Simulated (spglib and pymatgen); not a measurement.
```yaml
crystal:
  lattice:
    - [0.00000, 4.93361, 5.61108]
    - [2.82726, 0.00000, 5.61108]
    - [2.82726, 4.93361, 0.00000]
  atoms:
    - { symbol: Cr, position: [0.90458, 0.59542, 0.90458] }
    - { symbol: Cr, position: [0.59542, 0.90458, 0.59542] }
    - { symbol: Cr, position: [0.34542, 0.65458, 0.34542] }
    - { symbol: Cr, position: [0.65458, 0.34542, 0.65458] }
    - { symbol: Si, position: [0.25000, 0.25000, 0.25000] }
    - { symbol: Si, position: [0.00000, 0.00000, 0.00000] }
    - { symbol: O, position: [0.26155, 0.39171, 0.44411] }
    - { symbol: O, position: [0.39171, 0.26155, 0.90263] }
    - { symbol: O, position: [0.90263, 0.44411, 0.39171] }
    - { symbol: O, position: [0.44411, 0.90263, 0.26155] }
    - { symbol: O, position: [0.98845, 0.85829, 0.80589] }
    - { symbol: O, position: [0.85829, 0.98845, 0.34737] }
    - { symbol: O, position: [0.34737, 0.80589, 0.85829] }
    - { symbol: O, position: [0.80589, 0.34737, 0.98845] }
```

Problem. Compute the reciprocal basis b1, b2, b3 (a_i·b_j = 2π δ_ij).

Solution. rows in 1/Å:
```
-1.1112   0.6368   0.5599
 1.1112  -0.6368   0.5599
 1.1112   0.6368  -0.5599
```

Zone volume 1.585 Å⁻³.

Problem. How many irreducible k-points remain of a Γ-centred 10×10×10 mesh, with time reversal?

Solution. 171 of 1000.

Structure: Materials Project mp-18800, relaxed with DFT. (spglib and pymatgen; tolerance 0.01 Å.)
